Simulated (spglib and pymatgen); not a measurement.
Er(NiB)2 in C2/c

```cif
data_B8Er4Ni8
_chemical_formula_sum 'Er4 Ni8 B8'
_space_group_name_H-M_alt 'C2/c'
_space_group_IT_number 15
_space_group_name_Hall '-C 2yc'
_cell_length_a 8.32665
_cell_length_b 5.17654
_cell_length_c 6.81771
_cell_angle_alpha 90.000
_cell_angle_beta 126.826
_cell_angle_gamma 90.000
loop_
_space_group_symop_operation_xyz
  'x, y, z'
  '-x, -y, -z'
  '-x, y, -z+1/2'
  'x, -y, z+1/2'
  'x+1/2, y+1/2, z'
  '-x+1/2, -y+1/2, -z'
  '-x+1/2, y+1/2, -z+1/2'
  'x+1/2, -y+1/2, z+1/2'
loop_
_atom_site_label
_atom_site_type_symbol
_atom_site_symmetry_multiplicity
_atom_site_Wyckoff_symbol
_atom_site_fract_x
_atom_site_fract_y
_atom_site_fract_z
_atom_site_occupancy
Er1 Er 4 e 0.00000 0.11913 0.75000 1
Ni1 Ni 8 f 0.12598 0.40474 0.20026 1
B1 B 8 f 0.17015 0.67315 0.02467 1
```

**Question.** Decompose the zone-centre vibrations into irreducible representations and say which are IR or Raman active.

**Answer.** Point group 2/m, 10 atoms in the primitive cell, 30 modes. Γ = 7Ag + 8Bg + 7Au + 8Bu. Acoustic: Au + 2Bu. IR active: 6Au + 6Bu. Raman active: 7Ag + 8Bg. Silent: none. (Labels as in phonopy's character tables, standard setting.)

Structure: Materials Project mp-1079335, relaxed with DFT. By spglib and pymatgen, symprec 0.01 Å.
